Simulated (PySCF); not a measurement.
Gas-phase reaction: 3 H2S + N + 3 C2H5 ⇌ 3 (CH3)2S + NH3

Computed with PySCF and rigid-rotor harmonic-oscillator thermochemistry at 1 bar. † marks an energy on the PBE0/def2-TZVP geometry and frequencies; other levels use their own. Open shells (unrestricted): N (multiplicity 4), C2H5 (multiplicity 2); the rest are closed-shell singlets.

```tsv
level	ΔH°(298 K), kJ
HF/def2-TZVP†	-448
PBE/def2-SVP	(withheld)
PBE0/def2-TZVP	-917
r2SCAN/def2-TZVP†	(withheld)
LDA/def2-TZVP†	-1150
```

Problem. Some entries are withheld; supply them.

Solution. 
- PBE/def2-SVP, ΔH°(298 K), kJ: -940
- r2SCAN/def2-TZVP†, ΔH°(298 K), kJ: -870
